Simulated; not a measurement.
# Stack of Ga2O2 under honeycomb AsN, upper layer turned by 180° in a perpendicular field, part 2 of 3

Wanted: the out-of-plane response of the stack of Ga2O2 under honeycomb AsN, upper layer turned by 180°. A positive field points along +c.

Plane-wave DFT, PBE-D4, built-in PAW.

So far. Step 2 (Relaxation): The lattice constant a goes from 2.980 to 3.030 Å.

## Step 3: Single point, field 0, start network

A sawtooth potential applies the field, turning back in the middle of the vacuum. With the dipole correction the typed value is the field outside the slab. The induced dipole is small, so the SCF threshold is tight.

The cell differs from the one that the last finished run ended in (c 47.220 → 25.570 Å).

The input, input.yaml:

```yaml
crystal:
  lattice:
    - [3.029791244, 0.0, 0.0]
    - [-1.514895622, 2.6238761855, 0.0]
    - [0.0, 0.0, 25.5696137535]
  atoms:
    - { symbol: O, position: [0.3333333333, 0.6666666667, 0.3519802875] }
    - { symbol: Ga, position: [0.0, 0.0, 0.3818588833] }
    - { symbol: Ga, position: [0.0, 0.0, 0.478910163] }
    - { symbol: O, position: [0.3333333333, 0.6666666667, 0.5086184613] }
    - { symbol: "N", position: [0.6666666667, 0.3333333333, 0.6117961218] }
    - { symbol: As, position: [0.0, 0.0, 0.6480197125] }
kpoints:
  mp_grid: { grid: [18, 18, 1] }
  band_path:
    path: [[0, 0, 0], [0.5, 0, 0], [0.33333333, 0.33333333, 0], [0, 0, 0]]
    npoints: 16
hamiltonian:
  xc: pbe
  dispersion: d4
scf:
  occupations: { method: fermi_dirac, width: 0.02585 }
  convergence: { dr2_threshold: 1.0e-10 }
efield:
  axis: 3
  dipole_correction: true
  ramp_position: 0.97
  ramp_width: 0.06
  amplitude: 0
output:
  dos: { projected: true, e_range: [-6, 5] }
  bader: true
  write_potential: true
  write_density: true
  volumetric_format: npy
  elf: true
```

On the command line:

```
dft run input.yaml --threads 2 --pin off --max-ram 3072MiB --backend cpu --events-out ev --progress --plain --runs-dir out
```

Numbers of over 12 decimals in the logs are rounded to 6 here.

The program printed:

```text
[...]
Crystal: 6 atoms, lattice volume = 203.273 Å³
Basis set: ecut = 420 eV, 3949 PW (Γ)
Bands: 35, of which v1, the nominal top of the filled ones, is band 29 counted from 1 (28 counted from 0)
Symmetry: 6 space group operations
[...]
k-points: 37 of 324 (time reversal used)
[...]
SCF iter   1: F=—  HF=-13941.965679 eV  |F-HF|=—  |Δ(HF+E_count)|=         —  Δρ=3.99e-3  dr2=8.20e-2  ethr=1.77e-3  p=0.030 e·Å  D=2.68e-2 V/Å  ΔV_dip=-0.69 eV  dr2_dipole=3.18e-3  V_vac-E_F(+/−)=5.03/5.72 eV  ⟨swp⟩=7.3  Hψ=5960  notcnv=0
efield: sawtooth ramp at fractional position 0.9700 (set: `efield.ramp_position`, or a place that a band, a saddle search or an elastic batch's reference lends), width 0.0600; the density the first Hamiltonian is built on has a dipole p = 0.030 e·Å; the dipole correction subtracts the counter field D = 2.68e-2 V/Å, which shifts the + side's vacuum level by -0.69 eV against the − side's; the planar-averaged density in the ramp window peaks in size at 8.7e-6 e/Å³
[...]
SCF iter   2: F=—  HF=-13941.945949 eV  |F-HF|=—  |Δ(HF+E_count)|=   1.97e-2  Δρ=2.19e-3  dr2=1.49e-2  ethr=1.41e-4  p=0.054 e·Å  D=4.79e-2 V/Å  ΔV_dip=-1.22 eV  dr2_dipole=3.07e-3  V_vac-E_F(+/−)=4.71/5.93 eV  ⟨swp⟩=3.0  Hψ=2158  notcnv=0  defer=55
[...]
SCF iter  12: F=-13941.941444 eV  HF=-13941.941444 eV  |F-HF|=7.46e-11  |Δ(HF+E_count)|=  7.35e-10  Δρ=1.57e-7  dr2=5.36e-11  ethr=1.00e-12  p=0.081 e·Å  D=7.19e-2 V/Å  ΔV_dip=-1.84 eV  dr2_dipole=1.03e-13  V_vac-E_F(+/−)=4.50/6.34 eV  ⟨swp⟩=11.6  Hψ=4815  notcnv=0
SCF 1 converged in 12 iterations: F = -13941.941444 eV  dr2 = 5.36e-11
[...]
NSCF: frozen V_eff on 49 k-points
efield: sawtooth ramp at fractional position 0.9700 (kept from the solve that this one continues, or follows in the run), width 0.0600; the density the first Hamiltonian is built on has a dipole p = 0.081 e·Å; the dipole correction subtracts the counter field D = 7.19e-2 V/Å, which shifts the + side's vacuum level by -1.84 eV against the − side's; the planar-averaged density in the ramp window peaks in size at 8.4e-6 e/Å³
[...]
SCF converged after 12 iterations
Free energy (F): -13941.941444 eV
[...]
Internal energy: -13941.941444 eV  (E = F + TS)
E sigma→0 (E₀):  -13941.941444 eV
Fermi energy:    0.244920 eV
Dipole field:    D = 0.071941 V/Å  (p = 0.080816 e·Å, saw-weighted, corrected)
Work function:   Φ+ = 4.4997 eV   Φ− = 6.3392 eV
Levels:          The Fermi level and band energies are counted from a zero that moves with the ramp; work functions are not
[...]
--- Band table (eV; the first three rows and the last of 37) ---
  k-point 0: bands = [... 25 lower, -2.3689, -2.3689, -1.6171, -0.6631, 1.1789, 1.5266, 4.3972, 4.4624, ... 2 higher]
  k-point 1: bands = [... 25 lower, -2.4828, -2.4035, -1.4902, -0.6271, 1.4286, 1.7019, 4.5045, 4.5579, ... 2 higher]
  k-point 2: bands = [... 25 lower, -2.5855, -2.5022, -1.3013, -0.5694, 1.9551, 2.1397, 4.3329, 4.7539, ... 2 higher]
  k-point 36: bands = [... 25 lower, -3.1566, -2.7113, -2.2378, -0.5480, 1.9994, 3.1122, 4.3513, 5.0837, ... 2 higher]
--- Bader charges: 6 sites ---
  site symbol  charge [e]  shift [e]
     0      O     -1.2026     0.0083
     1     Ga      1.2024     0.0083
     2     Ga      1.2017     0.0084
     3      O     -1.2032     0.0084
     4      N     -1.1375     0.0089
     5     As      1.1393     0.0089
  estimated error of the sums over rays = 3.7e-4 e
```

It took 55 s on 2 threads of Arm Neoverse V1, shared host; peak memory 0.6 GiB.

Reading the cycles: dr2 is the Hartree energy of the density residual (eV), the measure of convergence; HF is the Harris–Foulkes estimate of the energy, which meets the free energy F at convergence.

Numbers from this step:

```
gap on the k-mesh                  : 1.497 eV
dipole along the normal            : 0.08082 e·Å
gap along the path                 : 1.498 eV
smallest direct gap along the path : 1.792 eV
step between the vacuum levels     : -1.840 eV
ionisation energy, upper face      : 5.276 eV
electron affinity, upper face      : 3.779 eV
ionisation energy, lower face      : 7.116 eV
gap, the smaller of path and mesh  : 1.497 eV
```

Running mean over a fixed 2.7 Å (it still follows the layers) of the planar mean; the ramp of the sawtooth is left out. The electron's electrostatic potential energy less the Fermi level by z:

z (Å), electron's electrostatic potential energy less the Fermi level (eV) and a bar from the least value:
```
        3       6.34 ##############################
        4       6.34 ##############################
        5       6.34 ##############################
        6       6.33 ##############################
        7       6.05 #############################
        8       1.59 ##################
        9      -3.67 ####
       10      -5.04 
       11      -3.78 ####
       12      -5.08 
       13      -3.80 ####
       14       0.18 ##############
       15      -1.27 ##########
       16      -5.18 
       17      -4.00 ###
       18       1.03 ################
       19       4.08 ########################
       20       4.47 #########################
       21       4.50 #########################
       22       4.50 #########################
```

The density of states has structure finer than the step of the table below, so its rows give means over 0.25 eV, whole bins alone (the curve runs from -6 to 2.71 eV). Peaks (eV: height): -5.560: 4.74, -4.510: 7.86, -3.600: 9.63, -3.190: 8.07, -0.870: 21.3, -0.790: 11.4, 1.800: 4.77.

Table of density of states by energy, zero at the Fermi level of the run, which the smearing sets inside the gap; means over each step:

| energy (eV) | density of states (states/eV a cell) |
| --- | --- |
| -5.75 | 1.88 |
| -5.50 | 2.85 |
| -5.25 | 2.07 |
| -5.00 | 2.65 |
| -4.75 | 3.16 |
| -4.50 | 5.75 |
| -4.25 | 3.94 |
| -4.00 | 3.89 |
| -3.75 | 6.03 |
| -3.50 | 4.96 |
| -3.25 | 6.00 |
| -3.00 | 4.19 |
| -2.75 | 1.25 |
| -2.50 | 0.133 |
| -2.25 | 1.38 |
| -2.00 | 1.12 |
| -1.75 | 1.12 |
| -1.50 | 1.53 |
| -1.25 | 2.61 |
| -1.00 | 4.13 |
| -0.75 | 4.49 |
| -0.50 | 0 |
| -0.25 | 0 |
| 0.00 | 0 |
| 0.25 | 0 |
| 0.50 | 0 |
| 0.75 | 0.398 |
| 1.00 | 0.797 |
| 1.25 | 0.886 |
| 1.50 | 1.13 |
| 1.75 | 2.14 |
| 2.00 | 1.81 |
| 2.25 | 1.82 |
| 2.50 | 1.31 |

Projected DOS per atom over height of the atomic layer and energy from the Fermi level. Layers: O Ga Ga O N As from below.

Values in states/eV, 22 rows by 6 columns, each cell a mean:
```
0.15 0.27 0.27 0.15 0.15 0.23
0.09 0.15 0.15 0.09 0.51 0.73
0.03 0.05 0.05 0.04 0.69 0.82
0.02 0.03 0.03 0.02 0.36 0.47
0.00 0.00 0.00 0.00 0.32 0.37
0.00 0.00 0.00 0.00 0.01 0.01
0.00 0.00 0.00 0.00 0.00 0.00
0.00 0.00 0.00 0.00 0.00 0.00
0.40 0.27 0.29 0.44 0.35 0.13
0.76 0.76 0.79 0.74 0.56 0.25
0.20 0.04 0.07 0.16 0.86 0.46
0.04 0.01 0.02 0.03 0.53 0.44
0.01 0.00 0.01 0.02 0.53 0.66
0.36 0.03 0.02 0.22 0.01 0.02
1.98 0.19 0.14 1.74 0.29 0.09
1.96 0.30 0.27 1.88 0.46 0.16
1.72 0.38 0.39 1.86 0.67 0.29
0.93 0.31 0.31 1.00 0.91 0.47
1.03 0.41 0.41 1.08 1.08 0.60
0.45 0.18 0.19 0.51 0.69 0.46
0.32 0.14 0.15 0.36 0.83 0.67
0.18 0.08 0.10 0.23 0.60 0.50
```
Columns: height of the atomic layer (Å) from 9 to 16.6 (not evenly spaced); rows upwards: energy from the Fermi level (eV) from -5.96 to 2.68.

Electronic bands along the path, in eV, zero at the Fermi level of the run, which the smearing sets inside the gap:

| point | band 26 | band 27 | band 28 | band 29 | band 30 | band 31 | band 32 | band 33 |
| --- | --- | --- | --- | --- | --- | --- | --- | --- |
| Γ | -2.61 | -2.61 | -1.86 | -0.91 | 0.93 | 1.28 | 4.15 | 4.22 |
| halfway | -3.27 | -3.16 | -1.21 | -0.82 | 1.66 | 3.27 | 4.00 | 4.92 |
| M | -3.68 | -3.19 | -2.28 | -1.14 | 0.72 | 2.08 | 4.37 | 5.10 |
| halfway | -3.66 | -3.06 | -2.25 | -0.97 | 1.63 | 2.56 | 4.62 | 5.09 |
| K | -3.40 | -2.96 | -2.48 | -0.79 | 1.75 | 2.87 | 4.11 | 4.84 |
| halfway | -3.67 | -3.39 | -1.15 | -0.84 | 2.52 | 3.73 | 3.94 | 4.85 |
| Γ | -2.61 | -2.61 | -1.86 | -0.91 | 0.93 | 1.28 | 4.15 | 4.22 |

Valence density in the ca plane at fractional y = 0.000, with atoms of Ga and As within 0.2 Å of it. It is the smooth field of the valence electrons, not physical close to the nuclei.

Ten steps, logarithmic in the rise over the least value, from '0' (0 e/Å³) to '9' (37 e/Å³), each cell a mean:
```
00000000000000000000026862113785100000014785
00000000000000000000012321111232100000012342
00000000000000000000111110000111100000111111
00000000000000000000111100000011110000111100
00000000000000000000111100000011110000111110
00000000000000000000011211001121100000011221
00000000000000000000014642112463100000013663
00000000000000000000027983113896200000015896
```
Columns run along c (16.0 Å, from fractional 0.05 to 0.68 of the cell), rows up along a (3.0 Å). Atoms in or near the plane, at fractional coordinates: Ga at (0.38, 0.00), Ga at (0.48, 0.00), As at (0.65, 0.00).

ELF in the ca plane at fractional y = 0.000, with atoms of Ga and As within 0.2 Å of it. It is the smooth field of the valence electrons, not physical close to the nuclei.

Values, 5 rows by 16 columns, each cell a mean:
```
0.09 0.11 0.29 0.44 0.09 0.12 0.02 0.26 0.36 0.81 0.74 0.12 0.00 0.00 0.00 0.00
0.32 0.31 0.27 0.33 0.26 0.35 0.07 0.48 0.47 0.53 0.25 0.02 0.00 0.00 0.00 0.00
0.48 0.47 0.15 0.15 0.36 0.52 0.11 0.60 0.38 0.18 0.05 0.01 0.00 0.00 0.00 0.00
0.22 0.23 0.32 0.41 0.21 0.25 0.05 0.39 0.49 0.70 0.43 0.04 0.00 0.00 0.00 0.00
0.07 0.11 0.26 0.42 0.08 0.11 0.01 0.24 0.30 0.80 0.80 0.15 0.00 0.00 0.00 0.00
```
Columns run along c (16.0 Å, from fractional 0.32 to 0.94 of the cell), rows up along a (3.0 Å). Atoms in or near the plane, at fractional coordinates: Ga at (0.38, 0.00), Ga at (0.48, 0.00), As at (0.65, 0.00).

Electrostatic potential energy in the ca plane at fractional y = 0.000, with atoms of Ga and As within 0.2 Å of it. With pseudopotentials it is smooth inside the atoms' cores, unlike the true potential.

Ten even steps from '0' (-22 eV) to '9' (6 eV), each cell a mean:
```
99999984000036400004899987249834899999999999
99999986300267620036899998512126899999999999
99999998755688875578999998754568999999999999
99999998777888887788999998777788999999999999
99999998777788877778999998776778999999999999
99999997532578752357999998631257899999999999
99999985100057510015899997316525899999999999
99999974000036300003799986169944899999999999
```
Columns run along c (16.0 Å, from fractional 0.25 to 0.87 of the cell; values clipped at the 3rd and 97th percentile), rows up along a (3.0 Å). Atoms in or near the plane, at fractional coordinates: Ga at (0.38, 0.00), Ga at (0.48, 0.00), As at (0.65, 0.00).

The gap is 1.50 eV, with the valence edge 5.28 eV and the conduction edge 3.78 eV under the upper vacuum level.

## Step 4: Atoms held, field 0.03 V/Å

input.yaml, as its differences from that of step 3:

```diff
@@ -28,6 +28,4 @@
   ramp_width: 0.06
-  amplitude: 0
+  amplitude: 0.03
 output:
-  dos: { projected: true, e_range: [-6, 5] }
-  bader: true
   write_potential: true
@@ -35,2 +33 @@
   volumetric_format: npy
-  elf: true
```

The program printed:

```text
[...]
Crystal: 6 atoms, lattice volume = 203.273 Å³
Basis set: ecut = 420 eV, 3949 PW (Γ)
Bands: 35, of which v1, the nominal top of the filled ones, is band 29 counted from 1 (28 counted from 0)
Symmetry: 6 space group operations
[...]
k-points: 37 of 324 (time reversal used)
[...]
k-point 0: bands = [... 25 lower, -2.3831, -2.3831, -1.6079, -0.6532, 1.2105, 1.5222, 4.3951, 4.5615, ... 2 higher]
  k-point 1: bands = [... 25 lower, -2.4854, -2.4175, -1.4814, -0.6162, 1.4574, 1.6999, 4.5315, 4.6267, ... 2 higher]
  k-point 2: bands = [... 25 lower, -2.5886, -2.5159, -1.2926, -0.5574, 1.9764, 2.1449, 4.3687, 4.8508, ... 2 higher]
  k-point 36: bands = [... 25 lower, -3.1509, -2.7215, -2.2055, -0.5564, 2.0318, 3.1039, 4.3849, 5.0752, ... 2 higher]
[key lines of the parts left out:]
SCF converged after 14 iterations
Free energy (F): -13941.944030 eV
Fermi energy:    0.264892 eV
Dipole field:    D = 0.081519 V/Å  (p = 0.091575 e·Å, saw-weighted, corrected)
```

Run time: 29 s. Hardware: 2 threads; peak memory 0.59 GiB.

The dipole is 0.0916 e·Å, 0.0108 e·Å from its value without field, and the gap 1.516 eV.

## Step 5: Atoms held, field -0.03 V/Å

input.yaml, as its differences from that of step 4:

```diff
@@ -28,3 +28,3 @@
   ramp_width: 0.06
-  amplitude: 0.03
+  amplitude: -0.03
 output:
```

The program printed:

```text
[...]
Crystal: 6 atoms, lattice volume = 203.273 Å³
Basis set: ecut = 420 eV, 3949 PW (Γ)
Bands: 35, of which v1, the nominal top of the filled ones, is band 29 counted from 1 (28 counted from 0)
Symmetry: 6 space group operations
[...]
k-points: 37 of 324 (time reversal used)
[...]
k-point 0: bands = [... 25 lower, -2.3547, -2.3547, -1.6271, -0.6724, 1.1465, 1.5317, 4.3321, 4.4278, ... 2 higher]
  k-point 1: bands = [... 25 lower, -2.4805, -2.3893, -1.4999, -0.6373, 1.3982, 1.7053, 4.4032, 4.5601, ... 2 higher]
  k-point 2: bands = [... 25 lower, -2.5828, -2.4883, -1.3109, -0.5805, 1.9296, 2.1385, 4.2950, 4.6526, ... 2 higher]
  k-point 36: bands = [... 25 lower, -3.1497, -2.7009, -2.2702, -0.5397, 1.9670, 3.1204, 4.3176, 5.0920, ... 2 higher]
[key lines of the parts left out:]
SCF converged after 14 iterations
Free energy (F): -13941.939181 eV
Fermi energy:    0.226305 eV
Dipole field:    D = 0.062358 V/Å  (p = 0.070050 e·Å, saw-weighted, corrected)
```

It took 29 s on 2 threads; peak memory 0.59 GiB.

The dipole is 0.0700 e·Å, -0.0108 e·Å from its value without field, and the gap 1.475 eV.

## Step 6: Atoms held, field 0.15 V/Å

input.yaml, as its differences from that of step 5:

```diff
@@ -26,5 +26,5 @@
   dipole_correction: true
-  ramp_position: 0.97
-  ramp_width: 0.06
-  amplitude: -0.03
+  ramp_position: 0.9566
+  ramp_width: 0.1075
+  amplitude: 0.15
 output:
```

The program printed:

```text
[...]
Crystal: 6 atoms, lattice volume = 203.273 Å³
Basis set: ecut = 420 eV, 3949 PW (Γ)
Bands: 35, of which v1, the nominal top of the filled ones, is band 29 counted from 1 (28 counted from 0)
Symmetry: 6 space group operations
[...]
k-points: 37 of 324 (time reversal used)
[...]
k-point 0: bands = [... 25 lower, -2.4366, -2.4366, -1.5870, -0.6155, 1.3128, 1.5105, 4.3451, 4.9571, ... 2 higher]
  k-point 1: bands = [... 25 lower, -2.5071, -2.4726, -1.4628, -0.5737, 1.5328, 1.7135, 4.4823, 4.9678, ... 2 higher]
  k-point 2: bands = [... 25 lower, -2.6159, -2.5711, -1.2763, -0.5088, 1.9997, 2.2092, 4.4925, 4.8638, ... 2 higher]
  k-point 36: bands = [... 25 lower, -3.0446, -2.7689, -2.0850, -0.5989, 2.1525, 3.0617, 4.5108, 5.0325, ... 2 higher]
[key lines of the parts left out:]
SCF converged after 14 iterations
Free energy (F): -13941.957599 eV
Fermi energy:    0.346129 eV
Dipole field:    D = 0.119781 V/Å  (p = 0.134557 e·Å, saw-weighted, corrected)
```

Elapsed: 30 s, on 2 threads; peak memory 0.59 GiB; 59 s of CPU time.

The dipole is 0.135 e·Å, 0.0537 e·Å from its value without field, and the gap 1.579 eV.

## Step 7: Atoms held, field 0.25 V/Å

input.yaml, as its differences from that of step 6:

```diff
@@ -28,3 +28,3 @@
   ramp_width: 0.1075
-  amplitude: 0.15
+  amplitude: 0.25
 output:
```

The program printed:

```text
[...]
Crystal: 6 atoms, lattice volume = 203.273 Å³
Basis set: ecut = 420 eV, 3949 PW (Γ)
Bands: 35, of which v1, the nominal top of the filled ones, is band 29 counted from 1 (28 counted from 0)
Symmetry: 6 space group operations
[...]
k-points: 37 of 324 (time reversal used)
[...]
k-point 0: bands = [... 25 lower, -2.3905, -2.3905, -1.5905, -0.5888, 1.3432, 1.5309, 4.2860, 5.2382, ... 2 higher]
  k-point 1: bands = [... 25 lower, -2.5303, -2.4552, -1.4684, -0.5421, 1.5297, 1.7658, 4.4217, 5.0664, ... 2 higher]
  k-point 2: bands = [... 25 lower, -2.6615, -2.6000, -1.2855, -0.4702, 1.9677, 2.2883, 4.5738, 4.8042, ... 2 higher]
  k-point 36: bands = [... 25 lower, -2.9685, -2.8175, -1.9971, -0.6464, 2.2406, 3.0142, 4.6032, 4.9847, ... 2 higher]
[key lines of the parts left out:]
SCF converged after 14 iterations
Free energy (F): -13941.972844 eV
Fermi energy:    0.409633 eV
Dipole field:    D = 0.151637 V/Å  (p = 0.170343 e·Å, saw-weighted, corrected)
```

It took 29 s on 2 threads; peak memory 0.59 GiB; 57 s of CPU time.

The dipole is 0.170 e·Å, 0.0895 e·Å from its value without field, and the gap 1.616 eV.

## Step 8: Single point, field -0.25 V/Å

input.yaml, as its differences from that of step 7:

```diff
@@ -28,4 +28,6 @@
   ramp_width: 0.1075
-  amplitude: 0.25
+  amplitude: -0.25
 output:
+  dos: { projected: true, e_range: [-6, 5] }
+  bader: true
   write_potential: true
@@ -33 +35,2 @@
   volumetric_format: npy
+  elf: true
```

The program printed:

```text
[...]
Crystal: 6 atoms, lattice volume = 203.273 Å³
Basis set: ecut = 420 eV, 3949 PW (Γ)
Bands: 35, of which v1, the nominal top of the filled ones, is band 29 counted from 1 (28 counted from 0)
Symmetry: 6 space group operations
[...]
k-points: 37 of 324 (time reversal used)
[...]
k-point 36: bands = [... 25 lower, -3.0456, -2.5582, -2.4443, -0.4186, 1.7925, 3.2395, 4.1345, 5.2131, ... 2 higher]
--- Bader charges: 6 sites ---
  site symbol  charge [e]  shift [e]
     0      O     -1.1957     0.0083
     1     Ga      1.2091     0.0083
     2     Ga      1.1956     0.0083
     3      O     -1.2074     0.0083
     4      N     -1.1297     0.0089
     5     As      1.1282     0.0089
  estimated error of the sums over rays = 3.7e-4 e
[key lines of the parts left out:]
SCF converged after 14 iterations
Free energy (F): -13941.932479 eV
Fermi energy:    0.187436 eV
Dipole field:    D = -0.008229 V/Å  (p = -0.009244 e·Å, saw-weighted, corrected)
```

Elapsed: 60 s, on 2 threads; peak memory 0.59 GiB.

The dipole is -0.00924 e·Å, -0.0901 e·Å from its value without field, and the gap 1.191 eV.

(Part 2 of 3 ends here.)

[Logs are printed without paths, hosts, clocks, repeated set-up lines and the standing remarks that a program may print on its own settings, such as how far it seeks lower states.]

[Hosts, paths, dates, database ids (printed as entryN), source tags and the programs' standing remarks are cut or masked in the printed files.]

[Maps of the electrostatic potential energy from the program leave out the sawtooth potential of an applied field or a dipole correction, so their vacuum need not be flat; planar profiles and work functions include it.]

[The density of states shown here was stored with 400 of the rows of the run's finer table, so its peaks can read low, often by over a quarter, or be missed, and its means over a window can be off by a tenth or more.]
